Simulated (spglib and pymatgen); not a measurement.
```cif
data_Ge4Pt4Tm4
_chemical_formula_sum 'Tm4 Ge4 Pt4'
_space_group_name_H-M_alt 'Pnma'
_space_group_IT_number 62
_space_group_name_Hall '-P 2ac 2n'
_cell_length_a 6.90626
_cell_length_b 4.32317
_cell_length_c 7.52401
_cell_angle_alpha 90.000
_cell_angle_beta 90.000
_cell_angle_gamma 90.000
loop_
_space_group_symop_operation_xyz
  'x, y, z'
  '-x, -y, -z'
  '-x+1/2, -y, z+1/2'
  'x+1/2, y, -z+1/2'
  'x+1/2, -y+1/2, -z+1/2'
  '-x+1/2, y+1/2, z+1/2'
  '-x, y+1/2, -z'
  'x, -y+1/2, z'
loop_
_atom_site_label
_atom_site_type_symbol
_atom_site_symmetry_multiplicity
_atom_site_Wyckoff_symbol
_atom_site_fract_x
_atom_site_fract_y
_atom_site_fract_z
_atom_site_occupancy
Tm1 Tm 4 c 0.00288 0.75000 0.29532 1
Ge1 Ge 4 c 0.30933 0.25000 0.41126 1
Pt1 Pt 4 c 0.20628 0.25000 0.08380 1
```

Q: Describe the stacking of atomic layers parallel to (010) and the surface mesh of an ideal cut.

A: Surface mesh 6.906 Å × 7.524 Å, angle 90.0°, area 51.96 Å². The stacking repeats (up to a lateral shift) every 4.323 Å. Layers (atoms within 0.1 Å grouped), per mesh:

```json
[
 {"layer": "1", "height (Å)": "0.00", "atoms": "Ge2 Pt2 Tm2", "gap to next (Å)": "2.16"},
 {"layer": "2", "height (Å)": "2.16", "atoms": "Ge2 Pt2 Tm2", "gap to next (Å)": "2.16"}
]
```

Coordinates from mp-1102110 of the Materials Project (computed, not measured). Analysis: spglib and pymatgen, 0.01 Å.
